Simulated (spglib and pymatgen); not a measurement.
CsYbBr$_{3}$ in Pm-3m

Space group Pm-3m (No. 221); a = 5.737 Å, b = 5.737 Å, c = 5.737 Å, α = 90.00°, β = 90.00°, γ = 90.00°

| atom | site | symmetry | x | y | z |
|---|---|---|---|---|---|
| Cs | 1a | m-3m | 0.0000 | 0.0000 | 0.0000 |
| Yb | 1b | m-3m | 0.5000 | 0.5000 | 0.5000 |
| Br | 3c | 4/mm.m | 0.0000 | 0.5000 | 0.5000 |

### Question
Do the factor-group analysis of the Γ-point phonons.

### Answer
Point group m-3m, 5 atoms in the primitive cell, 15 modes. Γ = 4T1u + T2u. Acoustic: T1u. IR active: 3T1u. Raman active: none. Silent: T2u. (Labels as in phonopy's character tables, standard setting.)

Structure: Materials Project mp-568005, relaxed with DFT. (spglib and pymatgen; tolerance 0.01 Å.)
